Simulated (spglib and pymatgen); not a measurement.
Film: IrRh3, I4/mmm (No. 139), a = b = 3.8136 Å, c = 7.6390 Å, α = β = γ = 90.00°.

Substrate: Cu, Fm-3m (No. 225), a = b = c = 3.5774 Å, α = β = γ = 90.00°; face (001).

Problem. How well do low-index faces of IrRh3 match Cu (001)? Give a small common cell within about 3 % in length and 1 % in angle.

Solution. This is not unique; one that fits is lattice matching after Zur and McGill, cells up to 250 Å², about 3 % in length and 1 % in angle, strain as put on the film; geometry alone, chemistry at the interface ignored.

```tsv
film face	film meshes	substrate meshes	area (Å²)	side 1 (Å)	side 2 (Å)	angle (°)	strain 1 (%)	strain 2 (%)
(001)	4	9	57.6	7.59	7.59	90.0	-0.5	-0.5
(100)	2	9	57.6	7.59	7.59	90.0	-0.5	-0.7
(110)	8	27	172.8	9.12	19.27	79.5	+2.0	+3.0
(101)	9	24	153.6	10.73	14.31	90.0	+2.7	+2.0
```

Cu: Coordinates from mp-30 of the Materials Project (computed, not measured).

Structure: Materials Project mp-1184794, relaxed with DFT. By spglib and pymatgen, symprec 0.01 Å.
